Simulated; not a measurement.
Job for the program: R-PBE0/def2-TZVPPD on PH3 (SMILES P) with ghost functions, monomers drawn apart or pushed together. Files ending in .json are basis or fitting sets from the Basis Set Exchange.

Input for the program:
```yaml
crystal:
  periodic: [false, false, false]
  atoms:
    - {symbol: P, position_ang: [-0.05017022, 0.25014307, 0.30958094]}
    - {symbol: H, position_ang: [0.85277266, -0.83281423, 0.44674705]}
    - {symbol: H, position_ang: [-1.19618934, -0.56251680, 0.49209668]}
    - {symbol: H, position_ang: [-0.09445201, 0.15309444, -1.10671811]}
basis:
  gaussian:
    orbitals: def2-TZVPPD.json
    ghost_atoms:
      - {symbol: C, position_ang: [0.14340790, 1.32133171, 3.63665471]}
      - {symbol: C, position_ang: [-0.01427372, 0.04020782, 3.48492770]}
      - {symbol: C, position_ang: [-0.17287307, -1.24067369, 3.32317343]}
      - {symbol: H, position_ang: [0.21041090, 1.97773360, 2.77686736]}
      - {symbol: H, position_ang: [0.21184826, 1.76691481, 4.62244863]}
      - {symbol: H, position_ang: [-1.16108939, -1.68278071, 3.26713675]}
      - {symbol: H, position_ang: [0.67735270, -1.90808363, 3.24130937]}
hamiltonian:
  xc: {name: PBE0}
scf: {lower_state_search: off}
```

The head of its log:

```
WARN dft: RAYON_NUM_THREADS=1 ignored (pool sized by the plan → 1); use --threads N
Functional definition: PBE0
these checks for a lower state are left out or cut short: stability, starts, cluster_reference, orbital_swaps, neighbouring_geometries, increment
integrals: 0.19 GiB planned
1193 factors; their error is unknown
mean field: 1.65 GiB planned
mean field evaluation 1: about -9333.5595 eV, gradient 1.1e1 eV
mean field evaluation 2: about -9333.7976 eV, gradient 8.3e0 eV
```

**Question.** Predict the final total energy.

**Answer.** -343.0172 hartree.
